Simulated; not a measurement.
**Convergence series on MgTeO4 (P2/c, 12 atoms in the cell)**

```
CELL_PARAMETERS angstrom
      4.73527     0.00000     0.00000
      0.00000     5.63712     0.00000
     -0.27592     0.00000     5.06913
ATOMIC_POSITIONS crystal
  Mg 0.00000 0.15310 0.75000
  Mg 0.00000 0.84690 0.25000
  Te 0.50000 0.66649 0.75000
  Te 0.50000 0.33351 0.25000
  O  0.24016 0.12243 0.09481
  O  0.75984 0.87757 0.90519
  O  0.75984 0.12243 0.40519
  O  0.24016 0.87757 0.59481
  O  0.28203 0.39553 0.56622
  O  0.71797 0.60447 0.43378
  O  0.71797 0.39553 0.93378
  O  0.28203 0.60447 0.06622
```

Level of theory: HSE06 (plane waves, PAW).

The starting cell comes from a database of computed structures (which also holds hypothetical and non-ambient phases and stackings), without a prior relaxation at this level. Its lattice was rescaled by a random factor within 2.5 % of one. Spin-orbit coupling is off. In the base run, with a pressure of about -6 GPa the cell is away from its equilibrium volume at this level. The program's pressure includes its estimate of the finite-basis (Pulay) stress.

Held fixed: basis.ecutwfc = 420 eV; hamiltonian.xc = hse06; hamiltonian.pseudopotentials = {kind: paw}, with the files named one by one; scf.occupations.method = fixed.

ΔF is the free energy per atom less that of the last row (3 2 2).

```tsv
kpoints.mp_grid.grid	ΔF (meV/atom)	pressure (GPa)	largest force (eV/Å)	gap on the mesh (eV)	k-points	iterations	rough core time (s)
1 1 1	87.2	-7.71	0.817	3.620	1	18	10
2 1 1	107.3	-6.00	0.977	3.532	2	19	30
2 2 2	0.52	-6.33	0.617	3.368	8	17	80
3 2 2	0.00	-6.30	0.613	3.361	8	17	100
```

Largest force within 0.01 eV/Å of the last row: from kpoints.mp_grid.grid = 2 2 2 on; the one before it is off by 0.36 eV/Å. Only the last setting checks this, so the series should go further.

Energy within 1 meV/atom of the last row: from kpoints.mp_grid.grid = 2 2 2 on; the one before it is off by 110 meV/atom. Only the last setting checks this, so the series should go further.

Gaps are taken between levels on the mesh.

Keys are those of the program.
